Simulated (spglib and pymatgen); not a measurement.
Space group I4₁/amd, origin choice 1 (No. 141); a = b = 11.0183 Å, c = 22.1518 Å, α = β = γ = 90.00°

```json
[
 {"atom": "Rb", "site": "16f", "symmetry": ".2.", "x": "0.2240", "y": "0.2500", "z": "0.1250"},
 {"atom": "Sb", "site": "4a", "symmetry": "-4m2", "x": "0.0000", "y": "0.0000", "z": "0.0000"},
 {"atom": "Sb", "site": "4b", "symmetry": "-4m2", "x": "0.0000", "y": "0.0000", "z": "0.5000"},
 {"atom": "Br", "site": "16h", "symmetry": ".m.", "x": "0.2506", "y": "0.0000", "z": "0.0025"},
 {"atom": "Br", "site": "16h", "symmetry": ".m.", "x": "0.2584", "y": "0.0000", "z": "0.2485"},
 {"atom": "Br", "site": "8e", "symmetry": "2mm.", "x": "0.0000", "y": "0.0000", "z": "0.1250"},
 {"atom": "Br", "site": "8e", "symmetry": "2mm.", "x": "0.0000", "y": "0.0000", "z": "0.3807"}
]
```

Primitive lattice vectors (Å):
```
 -5.5092    5.5092   11.0759
  5.5092   -5.5092   11.0759
  5.5092    5.5092  -11.0759
```

Compute the reciprocal basis b1, b2, b3 (a_i·b_j = 2π δ_ij).

rows in 1/Å:
```
0.0000  0.5702  0.2836
0.5702  0.0000  0.2836
0.5702  0.5702  0.0000
```

Zone volume 0.1845 Å⁻³.

Reduce the Γ-centred 6×6×6 Monkhorst–Pack mesh by symmetry and time reversal: how many points are left?

30 of 216.

Coordinates from mp-540811 of the Materials Project (computed, not measured). Worked out with spglib and pymatgen to 0.01 Å.
